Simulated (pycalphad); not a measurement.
Phase fractions of Cr-84.1Al-10.8Mg (at.%)

All values are pycalphad results on the COST 507 light-alloy database (1999) (1 atm), not direct measurements. The database dates from 1999; later assessments differ in places, in temperatures and in the compounds included. The system is extrapolated from its subsystems; higher-order compounds may be missing. Amounts are mole fractions of atoms. Diffusion is slow at the low end, where real alloys seldom reach equilibrium.

```
T (K)      liquid       AL4CR     AL11CR2  AL13CR2    fcc  ALMG_BETA
-----  ----------  ----------  ----------  -------  -----  ---------
1250        1.000           -           -        -      -          -
1200   (withheld)  (withheld)           -        -      -          -
1150        0.793       0.207           -        -      -          -
1100        0.691           -       0.309        -      -          -
1050        0.678           -       0.322        -      -          -
1000   (withheld)           -  (withheld)        -      -          -
950         0.670           -       0.330        -      -          -
900         0.622           -       0.026    0.352      -          -
850         0.618           -           -    0.382      -          -
800         0.310           -           -    0.381  0.308          -
750         0.121           -           -    0.382  0.498          -
700             -           -       0.331        -  0.633      0.036
650             -           -           -    0.382  0.485      0.132
600             -           -           -    0.382  0.441      0.177
550             -           -           -    0.382  0.409      0.209
500             -           -           -    0.382  0.386      0.232
450             -           -           -    0.382  0.369      0.248
400             -           -           -    0.382  0.358      0.260
350             -           -           -    0.382  0.349      0.268
```

Question: What belongs in the gaps?

Answer: 
- 1200, liquid: 0.850
- 1200, AL4CR: 0.150
- 1000, liquid: 0.672
- 1000, AL11CR2: 0.328

Database names, with the compositions (at.%) that they take in these runs: AL4CR: Al 80 Cr 20; AL11CR2: Al 85 Cr 15; AL13CR2: Al 87 Cr 13; ALMG_BETA: Al 61 Mg 39.
